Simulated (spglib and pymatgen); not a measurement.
# Zn$_{3}$Pd in I4/mmm

Space group I4/mmm (No. 139); a = b = 3.7106 Å, c = 8.0860 Å, α = β = γ = 90.00°

```
atom  site  symmetry       x       y       z
----  ----  --------  ------  ------  ------
Zn      4d      -4m2  0.0000  0.5000  0.2500
Zn      2b     4/mmm  0.0000  0.0000  0.5000
Pd      2a     4/mmm  0.0000  0.0000  0.0000
```

**Question.** Do the factor-group analysis of the Γ-point phonons.

**Answer.** Point group 4/mmm, 4 atoms in the primitive cell, 12 modes. Γ = B1g + Eg + 3A2u + 3Eu. Acoustic: A2u + Eu. IR active: 2A2u + 2Eu. Raman active: B1g + Eg. Silent: none. (Labels as in phonopy's character tables, standard setting.)

Coordinates from mp-865357 of the Materials Project (computed, not measured). Worked out with spglib and pymatgen to 0.01 Å.
